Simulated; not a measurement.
# Moving the knobs of a GW run on KBaLaWO6 (F-43m)

Aim: change settings of a G0W0 run on KBaLaWO6 (F-43m) and see what moves.

Calculated with an electronic-structure code; G0W0 on PBE, plane waves, PAW; PAW set soft_1.

### Step 1. The starting structure

Symmetry: F-43m, No. 216, cubic system. Conventional cell: a = 8.689 Å, b = 8.689 Å, c = 8.689 Å, α = 90.00°, β = 90.00°, γ = 90.00°. Nearest to K lie 12 O at 3.08 Å. Nearest to Ba lie 12 O at 3.08 Å. Nearest to La lie 6 O at 2.39 Å. Nearest to W lie 6 O at 1.96 Å. Nearest to O lie 1 W at 1.96 Å and 1 La at 2.39 Å and 2 K at 3.08 Å and 2 Ba at 3.08 Å. Farther neighbours and most contacts between anions are not listed.

The cell and positions are those that the Materials Project relaxed with its own functionals (PBE, PBE+U or r2SCAN), kept fixed. Spin-orbit coupling is left out unless a step names it.

### Step 2. The base run: 2×2×2 mesh, 417 empty bands, screening to 108 eV, PAW set soft_1 files

Now the one-shot GW correction: screening in the RPA, then the self-energy of the levels asked for. This step takes PAW set soft_1 files.

Contents of input.yaml:

```yaml
crystal:
  lattice:
    - [0.0, 4.34454689, 4.34454689]
    - [4.34454689, 0.0, 4.34454689]
    - [4.34454689, 4.34454689, 0.0]
  atoms:
    - { symbol: K, position: [0.25, 0.25, 0.25] }
    - { symbol: Ba, position: [0.75, 0.75, 0.75] }
    - { symbol: La, position: [0.0, 0.0, 0.0] }
    - { symbol: W, position: [0.5, 0.5, 0.5] }
    - { symbol: O, position: [0.72548586, 0.27451414, 0.27451414] }
    - { symbol: O, position: [0.27451414, 0.72548586, 0.72548586] }
    - { symbol: O, position: [0.72548586, 0.72548586, 0.27451414] }
    - { symbol: O, position: [0.27451414, 0.27451414, 0.72548586] }
    - { symbol: O, position: [0.27451414, 0.72548586, 0.27451414] }
    - { symbol: O, position: [0.72548586, 0.27451414, 0.72548586] }
kpoints:
  mp_grid: { grid: [2, 2, 2] }
hamiltonian:
  xc: pbe
  pseudopotentials: { kind: paw, paw: { folder: soft_1 } }
scf:
  occupations: { method: fixed }
gw:
  n_empty_bands: 417
  ecut_chi: 108
  qp_bands: [v3, c3]
  qp_kpoints: band_edges
  screening: { model: contour_deformation }
```

Launch:

```sh
> dft run input.yaml --threads 2 --pin off --max-ram 92160MiB --backend cuda --events-out ev --progress --plain --runs-dir out --devices 1 --max-vram 13GiB
```

Numbers of over 12 decimals in the logs are rounded to 6 here.

What it wrote:

```text
GPUs: using 1 of 1 available (devices: 1).
Engine: dft, x86_64-unknown-linux-gnu
Pseudopotentials: kind: paw
Pseudopotential: K, paw, valence charge 9, recommended cutoff 420 eV (normal), soft_1/K.paw
Pseudopotential: Ba, paw, valence charge 10, recommended cutoff 420 eV (normal), soft_1/Ba.paw
Pseudopotential: La, paw, valence charge 11, recommended cutoff 420 eV (normal), soft_1/La.paw
Pseudopotential: W, paw, valence charge 14, recommended cutoff 420 eV (normal), soft_1/W.paw
Pseudopotential: O, paw, valence charge 6, recommended cutoff 420 eV (normal), soft_1/O.paw
Functional definition: PBE
  parameter kappa = 0.804
  parameter beta = 0.066725
  exchange = pbe_x(kappa = kappa, mu = beta*pi^2/3)
  correlation = pbe_c(beta = beta)
device memory: the entry about to start is reckoned to put 2.4 GiB on a device that reports 32.4 GiB free (of which the cap on the GPU budget leaves the run 13.0 GiB)
GPU FFT provider: cuFFT
GPU libraries: cuBLAS 13.8.2, cuFFT 12.4.0, cuSOLVER 12.3.4
Crystal: 10 atoms, lattice volume = 164.007 Å³
Basis set: ecut = 420 eV, 3143 PW (Γ)
Bands: 50, of which v1, the nominal top of the filled ones, is band 40 counted from 1 (39 counted from 0)
Symmetry: 24 space group operations
Space group: F-43m (ITA 216), of the structure as read, at distance tolerance 5.5e-5 Å
k-points: 3 of 8
Non-local potential: K, projectors of the file, l = 0: 3, l = 1: 2, l = 2: 2
Non-local potential: Ba, projectors of the file, l = 0: 3, l = 1: 2, l = 2: 2, l = 3: 2
Non-local potential: La, projectors of the file, l = 0: 3, l = 1: 2, l = 2: 2, l = 3: 3
Non-local potential: W, projectors of the file, l = 0: 3, l = 1: 2, l = 2: 2, l = 3: 1
Non-local potential: O, projectors of the file, l = 0: 2, l = 1: 2, l = 2: 1
PAW form: soft (Blöchl's): semilocal exchange-correlation on the pseudo side does not see the compensation charge
PAW one-centre angular grid: K, 110 points (default); XC on 64 Gauss nodes
PAW one-centre angular grid: Ba, 194 points (default); XC on 64 Gauss nodes
PAW one-centre angular grid: La, 590 points (default); XC on 64 Gauss nodes
PAW one-centre angular grid: W, 590 points (default); XC on 64 Gauss nodes
PAW one-centre angular grid: O, 110 points (default); XC on 64 Gauss nodes
Initial density: superposition of atomic densities (chi_scale 0.1, normalization cell, long waves kept (reshape's long-wave potential 0.02 eV rms))
Initial wavefunctions: pseudopotential atomic-orbital guess
GPU buffer pool allocated for 91125 grid points (all kernels)
GPU transforms: local potential and band sums: pruned to the plane-wave sphere, on 45×45×45
Functional: x = pbe(κ = 0.804, μ = 0.219515), c = pbe(β = 0.066725)
[...]
NSCF: frozen V_eff on 1 k-points
device memory: the entry about to start is reckoned to put 1.1 GiB on a device that reports 32.1 GiB free (of which the cap on the GPU budget leaves the run 13.0 GiB)
NSCF: frozen V_eff on 1 k-points
SCF converged after 10 iterations
Free energy (F): -27540.036551 eV
Harris-Foulkes:  -27540.036551 eV  (|F-HF|=2.68e-8)
Internal energy: -27540.036551 eV  (E = F + TS)
E sigma→0 (E₀):  -27540.036551 eV
Fermi energy:    7.824571 eV
--- Per-component energies (eV) ---
  E_band       = -405.241927
  E_kinetic    = 2023.447598
  E_local      = -4630.742601  (includes V_loc(G=0)·N_el)
  E_nonlocal   = 480.877824
  E_hartree    = 1751.253080
  E_xc         = -1173.988257
  E_vxc        = -1217.869941  (∫ρ·V_xc dr)
  E_paw        = -20945.710492  (= ΣΔE_a)
  E_vpaw       = -563.454208  (= ΣTr[D̂ρ^β])
  E_aug_tail   = 0.004694  (compensation charges beyond the density's cutoff)
  E_ewald      = -5045.178396
  E_smearing   = -0.000000  (= −TS)
  E_closure    = -0.000000  (closes the sum)
  Σ components = -27540.036551   (vs F -27540.036551, Δ=0.00e0)
--- Band table (eV) ---
  k-point 0: bands = [... 36 lower, 7.2716, 7.8246, 7.8246, 7.8246, 10.4406, 10.4406, 10.4406, 12.8276, ... 6 higher]
  k-point 1: bands = [... 36 lower, 7.0685, 7.4661, 7.4661, 7.5376, 11.1315, 11.1598, 11.1598, 12.9394, ... 6 higher]
  k-point 2: bands = [... 36 lower, 7.2522, 7.3290, 7.3290, 7.7934, 10.2930, 11.6441, 11.6441, 12.9205, ... 6 higher]
--- G₀W₀: contour deformation, 6 samples at zero and on the imaginary axis and 1 off it, 8 q-points, 417 empty bands' worth ---
  eigenvalues of the whole cell's RPA ε∞ on this k-mesh (on a slab, of 1 + 4πα/V) = 4.9105, 4.9105, 4.9105; static W/v taken at q = 0 is 0.203644
  bands read: the sum over 457 bands ends inside a degenerate multiplet in 2 slots, whose members it reads at an even weight; the widest, k=0: bands 456 to 458 (counted from 1) at 2/3 each
  gw.qp_kpoints: band_edges: 3 of 3 stored k-points solved, in 1 pass; an edge of the gap read off the rows below is read off those points alone
    ik  band        ε_KS         Σx   Σc(E_QP)       V_xc       Z   E_QP_lin       E_QP  E_QP is
     0    38      7.8246   -25.5783     4.7564   -20.4233  0.7200     7.4230     7.4261  root
     0    39      7.8246   -25.5783     4.7564   -20.4233  0.7200     7.4230     7.4261  root
     0    40      7.8246   -25.5783     4.7564   -20.4233  0.7200     7.4230     7.4261  root
     0    41     10.4406   -12.9141    -4.2184   -17.8954  0.7822    11.2114    11.2035  root
     0    42     10.4406   -12.9141    -4.2184   -17.8954  0.7822    11.2114    11.2035  root
     0    43     10.4406   -12.9141    -4.2184   -17.8954  0.7822    11.2114    11.2035  root
     1    38      7.4661   -24.8575     4.6634   -19.7533  0.7199     7.0213     7.0253  root
     1    39      7.4661   -24.8575     4.6634   -19.7533  0.7199     7.0213     7.0253  root
[...]
2    40      7.7934   -25.4640     4.7362   -20.3245  0.7202     7.3870     7.3902  root
     2    41     10.2930   -12.6381    -4.4015   -17.7875  0.7852    11.0487    11.0409  root
     2    42     11.6441   -16.5515    -4.3969   -21.9828  0.7509    12.6975    12.6784  root
     2    43     11.6441   -16.5515    -4.3969   -21.9828  0.7509    12.6975    12.6784  root
```

Run time: 17 s. Hardware: 1 × NVIDIA H100 80GB HBM3 (shared by 6 runs) with 2 threads of AMD EPYC 7R13 (Zen 3), shared host; peak memory 1.3 GiB.

Reading the cycles: dr2 is the Hartree energy of the density residual (eV), the measure of convergence; HF is the Harris–Foulkes estimate of the energy, which meets the free energy F at convergence.

This step gave:

| Item | Value |
| --- | --- |
| bands summed | 457 |
| RPA ε∞ on this mesh (eigenvalues) | 4.911, 4.911, 4.911 |
| plane waves in the screening matrix | 411 |
| q-points in the mesh | 8 |
| G0W0 gap on the mesh | 3.615 eV |
| k of the valence top | 0, 0, 0 |
| k of the conduction bottom | 0, -0.5, -0.5 |
| starting gap on the mesh | 2.468 eV |
| Z at the valence top | 0.7200 |
| Z at the conduction bottom | 0.7852 |
| least direct G0W0 gap on the computed points | 3.651 eV |

The gap on the mesh goes from 2.47 eV to 3.61 eV, a correction of +1.15 eV. Between the two edge states, bare exchange in place of the xc potential would open the gap by 10.30 eV, and correlation takes back 9.16 eV.

### Step 3. Variant: starting point

This step: G0W0 on LDA, plane waves, PAW; PAW set soft_1.

Changes to input.yaml since step 2:

```diff
@@ -19,4 +19,4 @@
 hamiltonian:
-  xc: pbe
-  pseudopotentials: { kind: paw, paw: { folder: soft_1 } }
+  xc: lda
+  pseudopotentials: { kind: paw, paw: { folder: soft_1 }, xc_functional: pbe }
 scf:
@@ -24,4 +24,4 @@
 gw:
-  n_empty_bands: 417
-  ecut_chi: 108
+  n_empty_bands: 372
+  ecut_chi: 100
   qp_bands: [v3, c3]
```

What it wrote:

```text
GPUs: using 1 of 1 available (devices: 1).
[...]
GPU FFT provider: cuFFT
GPU libraries: cuBLAS 13.8.2, cuFFT 12.4.0, cuSOLVER 12.3.4
Crystal: 10 atoms, lattice volume = 164.007 Å³
Basis set: ecut = 420 eV, 3143 PW (Γ)
Bands: 50, of which v1, the nominal top of the filled ones, is band 40 counted from 1 (39 counted from 0)
Symmetry: 24 space group operations
[...]
k-points: 3 of 8
[...]
GPU buffer pool allocated for 91125 grid points (all kernels)
[...]
SCF iter   1: F=—  HF=-26836.651564 eV  |F-HF|=—  |Δ(HF+E_count)|=         —  Δρ=1.14e-1  dr2=6.38e1  ethr=3.10e-3  ⟨swp⟩=4.0  Hψ=469  notcnv=0  defer=11
[...]
SCF iter  10: F=-26826.324818 eV  HF=-26826.324818 eV  |F-HF|=5.74e-8  |Δ(HF+E_count)|=   2.89e-7  Δρ=4.58e-6  dr2=6.75e-8  ethr=1.25e-10  ⟨swp⟩=13.0  Hψ=695  notcnv=0
SCF 1 converged in 10 iterations: F = -26826.324818 eV  dr2 = 6.75e-8
[...]
NSCF: frozen V_eff on 3 k-points
[...]
G₀W₀ screening: q 1/3
[... further progress lines ...]
[...]
SCF converged after 10 iterations
Free energy (F): -26826.324818 eV
[...]
Internal energy: -26826.324818 eV  (E = F + TS)
E sigma→0 (E₀):  -26826.324818 eV
Fermi energy:    7.429823 eV
[...]
--- Band table (eV) ---
  k-point 0: bands = [... 36 lower, 6.8728, 7.4298, 7.4298, 7.4298, 9.9325, 9.9325, 9.9325, 12.1583, ... 6 higher]
  k-point 1: bands = [... 36 lower, 6.6596, 7.0591, 7.0591, 7.1356, 10.6312, 10.6705, 10.6705, 12.4971, ... 6 higher]
  k-point 2: bands = [... 36 lower, 6.8449, 6.9298, 6.9298, 7.3973, 9.7686, 11.1778, 11.1778, 12.4862, ... 6 higher]
[...]
0    38      7.4298   -25.4817     4.7115   -20.5342  0.7191     7.1929     7.1939  root
     0    39      7.4298   -25.4817     4.7115   -20.5342  0.7191     7.1929     7.1939  root
     0    40      7.4298   -25.4817     4.7115   -20.5342  0.7191     7.1929     7.1939  root
     0    41      9.9325   -12.8192    -4.2813   -18.2290  0.7816    11.0802    11.0609  root
     0    42      9.9325   -12.8192    -4.2813   -18.2290  0.7816    11.0802    11.0609  root
     0    43      9.9325   -12.8192    -4.2813   -18.2290  0.7816    11.0802    11.0609  root
     1    38      7.0591   -24.7362     4.6043   -19.8728  0.7191     6.7986     6.8000  root
     1    39      7.0591   -24.7362     4.6043   -19.8728  0.7191     6.7986     6.8000  root
[...]
2    40      7.3973   -25.3627     4.6889   -20.4348  0.7194     7.1571     7.1582  root
     2    41      9.7686   -12.5088    -4.4777   -18.1243  0.7849    10.9261    10.9063  root
     2    42     11.1778   -16.5232    -4.4535   -22.3080  0.7497    12.5428    12.5090  root
     2    43     11.1778   -16.5232    -4.4535   -22.3080  0.7497    12.5428    12.5090  root
```

Elapsed: 11 s, on 1 × NVIDIA H100 80GB HBM3 (shared by 6 runs) with 2 threads; peak memory 1.3 GiB.

The G0W0 gap on the mesh is 3.712 eV.

Against the base:

| setting | base | variant |
| --- | --- | --- |
| start | PBE | LDA |
| empty bands | 417 | 372 |
| screening cutoff (eV) | 108 | 100 |

| quantity | variant | base |
| --- | --- | --- |
| starting gap on the mesh | 2.339 | 2.468 |
| G0W0 gap on the mesh | 3.712 | 3.615 |
| least direct G0W0 gap on the computed points | 3.748 | 3.651 |
| Z at the valence top | 0.719 | 0.720 |
| Z at the conduction bottom | 0.785 | 0.785 |

### Step 4. Variant: coarser q mesh

This step: G0W0 on PBE, plane waves, PAW; PAW set soft_1.

Changes to input.yaml since step 3:

```diff
@@ -19,4 +19,4 @@
 hamiltonian:
-  xc: lda
-  pseudopotentials: { kind: paw, paw: { folder: soft_1 }, xc_functional: pbe }
+  xc: pbe
+  pseudopotentials: { kind: paw, paw: { folder: soft_1 } }
 scf:
@@ -29 +29,2 @@
   screening: { model: contour_deformation }
+  q_mesh: [1, 1, 1]
```

What it wrote:

```text
GPUs: using 1 of 1 available (devices: 1).
[...]
GPU FFT provider: cuFFT
GPU libraries: cuBLAS 13.8.2, cuFFT 12.4.0, cuSOLVER 12.3.4
Crystal: 10 atoms, lattice volume = 164.007 Å³
Basis set: ecut = 420 eV, 3143 PW (Γ)
Bands: 50, of which v1, the nominal top of the filled ones, is band 40 counted from 1 (39 counted from 0)
Symmetry: 24 space group operations
[...]
k-points: 3 of 8
[...]
GPU buffer pool allocated for 91125 grid points (all kernels)
[...]
SCF iter   1: F=—  HF=-27549.651778 eV  |F-HF|=—  |Δ(HF+E_count)|=         —  Δρ=9.95e-2  dr2=5.29e1  ethr=3.10e-3  ⟨swp⟩=4.0  Hψ=469  notcnv=0  defer=11
[...]
SCF iter  10: F=-27540.036551 eV  HF=-27540.036551 eV  |F-HF|=2.68e-8  |Δ(HF+E_count)|=   8.96e-8  Δρ=5.79e-6  dr2=7.84e-8  ethr=1.25e-10  ⟨swp⟩=13.0  Hψ=777  notcnv=0
SCF 1 converged in 10 iterations: F = -27540.036551 eV  dr2 = 7.84e-8
[...]
G₀W₀ screening: q 1/1
[... further progress lines ...]
[...]
SCF converged after 10 iterations
Free energy (F): -27540.036551 eV
[...]
Internal energy: -27540.036551 eV  (E = F + TS)
E sigma→0 (E₀):  -27540.036551 eV
Fermi energy:    7.824571 eV
[...]
--- Band table (eV) ---
  k-point 0: bands = [... 36 lower, 7.2716, 7.8246, 7.8246, 7.8246, 10.4406, 10.4406, 10.4406, 12.8276, ... 6 higher]
  k-point 1: bands = [... 36 lower, 7.0685, 7.4661, 7.4661, 7.5376, 11.1315, 11.1598, 11.1598, 12.9394, ... 6 higher]
  k-point 2: bands = [... 36 lower, 7.2522, 7.3290, 7.3290, 7.7934, 10.2930, 11.6441, 11.6441, 12.9205, ... 6 higher]
[...]
0    38      7.8246   -26.7491     5.7487   -20.4233  0.7056     7.2392     7.2475  root
     0    39      7.8246   -26.7491     5.7487   -20.4233  0.7056     7.2392     7.2475  root
     0    40      7.8246   -26.7491     5.7487   -20.4233  0.7056     7.2392     7.2475  root
     0    41     10.4406   -12.2370    -4.8465   -17.8954  0.7633    11.2650    11.2524  root
     0    42     10.4406   -12.2370    -4.8465   -17.8954  0.7633    11.2650    11.2524  root
     0    43     10.4406   -12.2370    -4.8465   -17.8954  0.7633    11.2650    11.2524  root
     1    38      7.4661   -25.2532     5.0572   -19.7533  0.7120     7.0189     7.0235  root
     1    39      7.4661   -25.2532     5.0572   -19.7533  0.7120     7.0189     7.0235  root
[...]
2    40      7.7934   -26.1733     5.4057   -20.3245  0.7093     7.3458     7.3504  root
     2    41     10.2930   -11.8556    -5.1370   -17.7875  0.7648    11.1003    11.0879  root
     2    42     11.6441   -16.1386    -4.7606   -21.9828  0.7435    12.7523    12.7276  root
     2    43     11.6441   -16.1386    -4.7606   -21.9828  0.7435    12.7523    12.7276  root
```

It took 10 s on 1 × NVIDIA H100 80GB HBM3 (shared by 6 runs) with 2 threads; peak memory 1.2 GiB; 7.9 s of CPU time.

Against the base:

| setting | base | variant |
| --- | --- | --- |
| empty bands | 417 | 372 |
| screening cutoff (eV) | 108 | 100 |
| q mesh | - | [1, 1, 1] |

| quantity | variant | base |
| --- | --- | --- |
| starting gap on the mesh | 2.468 | 2.468 |
| G0W0 gap on the mesh | 3.737 | 3.615 |
| least direct G0W0 gap on the computed points | 3.737 | 3.651 |
| Z at the valence top | 0.709 | 0.720 |
| Z at the conduction bottom | 0.765 | 0.785 |

### Step 5. What came out

| Quantity | Value |
| --- | --- |
| base | 3.61 eV, 17 s |
| starting point | 3.71 eV, 11 s |
| coarser q mesh | 3.74 eV, 10 s |

In words: Starting point: the gap moves by +0.10 eV. The variant differs from the base in start, empty bands and screening cutoff together, so the change can't be laid to one of them. Coarser q mesh: the gap moves by +0.12 eV; such settings are too crude to quote. The variant differs from the base in empty bands, screening cutoff and q mesh together, so the change can't be laid to one of them. All runs here use a coarse mesh and modest cutoffs; they test settings and are not final values. The 2×2×2 mesh is coarse for this cell (its supercell is 12 Å along the shortest edge). The RPA ε∞ on it, from the PBE start, is 4.91; such meshes misread the long-range screening, most where the gap is narrow. Empty 4f levels lie among the conduction bands. Their place in the start is unsure; it enters the screening, and the edge itself where they lie low. The many-body steps are scalar-relativistic: spin-orbit coupling is not in them.

[Paths, hosts, dates, memory and timing lines, banners, echoed tables and standing remarks are left out of the program output.]

[Logs are printed without paths, hosts, clocks, repeated set-up lines and the standing remarks that a program may print on its own settings, such as how far it seeks lower states.]

[Runs of the session that timed out or met a known fault of the program may be left out.]

[Cells called generated may have been cut or substituted from an entry of the Crystallography Open Database or the Materials Project.]

[Hosts, paths, dates, database ids (printed as entryN), source tags and the programs' standing remarks are cut or masked in the printed files.]
